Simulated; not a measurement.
Related cells compared by their density of states at the Fermi level.

Cell A: Cu (fcc, Fm-3m), 1 atom in the cell, the relaxed perfect crystal repeated, atoms not moved again; spin state with PBE: run without spin, k-point mesh 21×21×22 on the run's own vectors.

Cell B: a periodic cell of Cu (fcc, Fm-3m) with two planar defects parallel to (111) (coherent twin boundary), composition Cu12, 5.7 Å² in cross-section and 25.2 Å long, its in-plane vectors held at the host's; spin state with PBE: run without spin, k-point mesh 21×21×2.
```yaml
crystal:
  lattice:
    - [2.56607, 0.00000, 0.00000]
    - [-1.28304, 2.22228, 0.00000]
    - [0.00000, 0.00000, 25.16205]
  atoms:
    - { symbol: Cu, position: [0.00000, 0.00000, 0.00000] }
    - { symbol: Cu, position: [0.33333, 0.66667, 0.08347] }
    - { symbol: Cu, position: [0.66667, 0.33333, 0.16672] }
    - { symbol: Cu, position: [0.00000, 0.00000, 0.25000] }
    - { symbol: Cu, position: [0.33333, 0.66667, 0.33328] }
    - { symbol: Cu, position: [0.66667, 0.33333, 0.41653] }
    - { symbol: Cu, position: [0.00000, 0.00000, 0.50000] }
    - { symbol: Cu, position: [0.66667, 0.33333, 0.58347] }
    - { symbol: Cu, position: [0.33333, 0.66667, 0.66672] }
    - { symbol: Cu, position: [0.00000, 0.00000, 0.75000] }
    - { symbol: Cu, position: [0.66667, 0.33333, 0.83328] }
    - { symbol: Cu, position: [0.33333, 0.66667, 0.91653] }
```

All numbers come from an electronic-structure code, plane waves with PAW, its PAW set soft_1, cutoff 500 eV. The structures are at rest with PBE, within the held lattices; other levels are single points on them. Neutral cells; Fermi-Dirac smearing of at most 0.10 eV in the solids, energies taken to zero width. The lattices are those relaxed with PBE, so at other levels the solids can be strained. Cells are local rest points, mostly with their start's symmetry. Values are for these cell sizes. A dispersion term ran beside these levels; it doesn't touch the electrons. Both spins, broadened by a Gaussian of 0.2 eV on the run's mesh.

Give the density of states at the Fermi level (states/eV per atom) at the level r2SCAN, cell by cell.


```
system  r2SCAN
------  ------
A         0.31
B         0.30
```

With r2SCAN the value differs by no more than 0.01 states/eV per atom between the cells.
